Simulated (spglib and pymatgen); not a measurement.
```yaml
crystal:
  lattice:
    - [4.53508, 2.61833, 4.38028]
    - [-4.53508, 2.61833, 4.38028]
    - [0.00000, -5.23666, 4.38028]
  atoms:
    - { symbol: Yb, position: [0.66301, 0.66301, 0.66301] }
    - { symbol: Yb, position: [0.33699, 0.33699, 0.33699] }
    - { symbol: Zn, position: [0.00000, 0.50000, 0.00000] }
    - { symbol: Zn, position: [0.00000, 0.00000, 0.50000] }
    - { symbol: Zn, position: [0.50000, 0.00000, 0.00000] }
    - { symbol: Zn, position: [0.29918, 0.00000, 0.70082] }
    - { symbol: Zn, position: [0.70082, 0.00000, 0.29918] }
    - { symbol: Zn, position: [0.70082, 0.29918, 0.00000] }
    - { symbol: Zn, position: [0.29918, 0.70082, 0.00000] }
    - { symbol: Zn, position: [0.00000, 0.70083, 0.29918] }
    - { symbol: Zn, position: [0.00000, 0.29918, 0.70082] }
    - { symbol: Zn, position: [0.35050, 0.83818, 0.35050] }
    - { symbol: Zn, position: [0.64950, 0.16182, 0.64950] }
    - { symbol: Zn, position: [0.35050, 0.35050, 0.83818] }
    - { symbol: Zn, position: [0.64950, 0.64950, 0.16182] }
    - { symbol: Zn, position: [0.83818, 0.35050, 0.35050] }
    - { symbol: Zn, position: [0.16182, 0.64950, 0.64950] }
    - { symbol: Zn, position: [0.89612, 0.89612, 0.89612] }
    - { symbol: Zn, position: [0.10388, 0.10388, 0.10388] }
```

### Question
Compute the reciprocal basis b1, b2, b3 (a_i·b_j = 2π δ_ij).

### Answer
rows in 1/Å:
```
 0.6927   0.3999   0.4781
-0.6927   0.3999   0.4781
 0.0000  -0.7999   0.4781
```

Zone volume 0.7948 Å⁻³.

### Question
How many irreducible k-points remain of a Γ-centred 5×5×5 mesh, with time reversal?

### Answer
19 of 125.

Structure: Materials Project mp-568437, relaxed with DFT. (spglib and pymatgen; tolerance 0.01 Å.)
